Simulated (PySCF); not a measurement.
Gas-phase reaction: 2 InH + InI3 = 3 InI + H2

Energies from PySCF, thermal terms from the rigid-rotor harmonic-oscillator model, ideal gas at 1 bar. † marks an energy on the PBE0/def2-TZVP geometry and frequencies. All species are closed-shell singlets. I, In: scalar-relativistic def2 core potential, no spin-orbit coupling. InH: computed as isolated molecules; such fragments, hydroxides, amides, oligomers or adducts are transient or little studied in the gas.

r2SCAN/def2-TZVP† gives ΔH°(298 K) = -239 kJ.

Problem. What do PBE0/def2-SVP†, ωB97M-V/def2-TZVP†, LDA/def2-TZVP† give?

Solution. PBE0/def2-SVP†: -240 kJ; ωB97M-V/def2-TZVP†: -219 kJ; LDA/def2-TZVP†: -222 kJ. For scale, ΔH°(298 K) is -239 kJ at this level, -219 kJ at ωB97M-V/def2-TZVP†, and runs from -286 to -212 kJ over the 18 levels computed.
